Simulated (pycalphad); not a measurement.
Computed with pycalphad from the COST 507 light-alloy database (1999), at 1 atm. These are 1990s assessments: newer ones move some temperatures and phases. Diffusion is slow at the low end, where real alloys seldom reach equilibrium.

**Question.** How does the equilibrium phase assembly of Al-0.08794Li-13.64Cu (wt.%) change on cooling from 827 °C to 127 °C?

**Answer.** 
| T (°C) | phases above | phases below |
|---|---|---|
| 622.9 | LIQUID | FCC_A1 + LIQUID |
| 545.8 | FCC_A1 + LIQUID | ALCU_THETA + FCC_A1 + LIQUID |
| 545.1 | ALCU_THETA + FCC_A1 + LIQUID | ALCU_THETA + FCC_A1 |
| 336.4 | ALCU_THETA + FCC_A1 | ALCULI_TB + ALCU_THETA + FCC_A1 |
Changes were sought between steps of 20 K, so a narrower field can be missed.

Database names, with the compositions (at.%) that they take in these runs: ALCU_THETA: Al 67 Cu 32; ALCULI_TB: Al 60 Cu 32 Li 8. FCC_A1 is fcc.
